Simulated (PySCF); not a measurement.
Gas-phase reaction: 2 SiOF2 ⇌ Si2O2 + 2 F2

Computed with PySCF and rigid-rotor harmonic-oscillator thermochemistry at 1 bar. † marks an energy on the PBE0/def2-TZVP geometry and frequencies; other levels use their own. MP2 and CCSD(T) freeze the core. All species are closed-shell singlets. SiOF2, Si2O2: computed as isolated molecules; such fragments, hydroxides, amides, oligomers or adducts are transient or little studied in the gas. MP2 isn't extrapolated to the basis-set limit. CCSD(T) isn't extrapolated to the basis-set limit.

MP2/def2-SVP† gives ΔH°(298 K) = 1370 kJ.

What do CCSD(T)/def2-TZVPP†, BLYP/def2-TZVP†, PBE0/def2-TZVP give?

CCSD(T)/def2-TZVPP†: 1364 kJ; BLYP/def2-TZVP†: 1308 kJ; PBE0/def2-TZVP: 1345 kJ. For scale, ΔH°(298 K) is 1370 kJ at this level, 1341 kJ at ωB97M-V/def2-TZVP†, and runs from 1226 to 1464 kJ over the 20 levels computed.
